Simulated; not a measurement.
# Computed paths: interstitial Mg in zinc-blende GaAs, charge state +2

Defect migration in zinc-blende GaAs: interstitial Mg, charge state +2. These are PBE, PAW files of an earlier set (plane waves to 420 eV) values and carry that method's errors.

Settings: 64 host sites, the relaxed PBE lattice, one k-point at (0.250, 0.250, 0.250), smearing 0.05 eV, spin-restricted, no image-charge correction. Static, classical nuclei. PBE gaps are too small, and in this host the defect's levels may merge with the bands. The charge state is imposed; whether it is stable for some Fermi level was not computed. Sites that were not tried may lie lower.

Barriers: single points on a 2×2×2 k-point mesh shifted by half a step at the bands' geometries.

| Route | Start site over the lowest site run (eV) | Hop (Å) | Forward barrier (eV) | Backward barrier (eV) | Neighbours at the start | Neighbours at the saddle | Saddle order | Forward, on the band's own sampling (eV) |
|---|---|---|---|---|---|---|---|---|
| Mg moves alone to another site | 0.12 | 2.48 | 0.62 | 0.74 | 3 As at 2.87, 3 As at 2.88; 4 Ga at 2.70 Å | 2 As at 2.51, As at 2.53; 2 Ga at 2.65, Ga at 2.67 Å | not checked, on a symmetry element | 0.62 |
| Mg moves alone to another site | 0.00 | 2.48 | 0.74 | 0.62 | 3 As at 2.57, As at 2.59; 6 Ga at 2.97 Å | 2 As at 2.51, As at 2.53; 2 Ga at 2.65, Ga at 2.67 Å | not checked, on a symmetry element | 0.74 |

Paths come from nudged elastic bands with a climbing image.  A band can be held on a symmetry element, so unchecked saddle points there may be too high.

The whole set of runs took around 2.6 core-hours (rough).
